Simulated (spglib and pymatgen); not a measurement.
# Tb$_{2}$Al$_{17}$ structure problem

Space group P6₃/mmc (No. 194); a = b = 9.4765 Å, c = 8.8767 Å, α = β = 90.00°, γ = 120.00°

```json
[
 {"atom": "Tb", "site": "2b", "symmetry": "-6m2", "x": "0.0000", "y": "0.0000", "z": "0.2500"},
 {"atom": "Tb", "site": "2d", "symmetry": "-6m2", "x": "0.6667", "y": "0.3333", "z": "0.2500"},
 {"atom": "Al", "site": "4f", "symmetry": "3m.", "x": "0.3333", "y": "0.6667", "z": "0.1014"},
 {"atom": "Al", "site": "6g", "symmetry": ".2/m.", "x": "0.5000", "y": "0.5000", "z": "0.5000"},
 {"atom": "Al", "site": "12j", "symmetry": "m..", "x": "0.0367", "y": "0.3643", "z": "0.2500"},
 {"atom": "Al", "site": "12k", "symmetry": ".m.", "x": "0.3267", "y": "0.1633", "z": "0.0266"}
]
```

Primitive lattice vectors (Å):
```
 9.4765   0.0000   0.0000
-4.7382   8.2069   0.0000
 0.0000   0.0000   8.8767
```

### Question
Compute the reciprocal basis b1, b2, b3 (a_i·b_j = 2π δ_ij).

### Answer
rows in 1/Å:
```
0.6630  0.3828  0.0000
0.0000  0.7656  0.0000
0.0000  0.0000  0.7078
```

Zone volume 0.3593 Å⁻³.

### Question
Reduce the Γ-centred 6×6×5 Monkhorst–Pack mesh by symmetry and time reversal: how many points are left?

### Answer
21 of 180.

### Question
Which high-symmetry points and path would a band plot use?

### Answer
One answer among several that fit: the path of Hinuma et al. (seekpath, lattice type hP2): Γ–M, M–K, K–Γ, Γ–A, A–L, L–H, H–A, L–M, H–K.

```json
[
 {"point": "Γ", "k1": "0.0000", "k2": "0.0000", "k3": "0.0000"},
 {"point": "M", "k1": "0.5000", "k2": "0.0000", "k3": "0.0000"},
 {"point": "K", "k1": "0.3333", "k2": "0.3333", "k3": "0.0000"},
 {"point": "A", "k1": "0.0000", "k2": "0.0000", "k3": "0.5000"},
 {"point": "L", "k1": "0.5000", "k2": "0.0000", "k3": "0.5000"},
 {"point": "H", "k1": "0.3333", "k2": "0.3333", "k3": "0.5000"}
]
```

Structure: Materials Project mp-1202952, relaxed with DFT. Analysis: spglib and pymatgen, 0.01 Å.
